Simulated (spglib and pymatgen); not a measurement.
**HfIN: a form to analyse**

An unreduced description of a crystal follows.

```
HfIN
1.0
   11.13078    -3.21691     0.34421
  -20.18425     0.13672    -7.86384
  -10.18605     1.89206    -3.65913
Hf I N
2 2 2
Direct
  0.23339   0.62148   0.71833
  0.64457   0.79912   0.54069
  0.83203   0.42421   0.91560
  0.04594   0.99640   0.34341
  0.29904   0.49019   0.84962
  0.57893   0.93042   0.40939
```

Task: Find the space group, the conventional cell and the occupied Wyckoff positions.

Result: Trigonal, point group -3m, Pearson symbol hR6; the primitive cell holds 6 atoms. Sites, in one of the equivalent choices of origin:

Space group R-3m, hexagonal axes (No. 166); a = b = 3.6928 Å, c = 32.3360 Å, α = β = 90.00°, γ = 120.00°

| atom | site | symmetry | x | y | z |
|---|---|---|---|---|---|
| Hf | 6c | 3m | 0.0000 | 0.0000 | 0.2056 |
| I | 6c | 3m | 0.0000 | 0.0000 | 0.3930 |
| N | 6c | 3m | 0.0000 | 0.0000 | 0.1399 |

Coordinates from mp-567441 of the Materials Project (computed, not measured). Analysis: spglib and pymatgen, 0.01 Å.
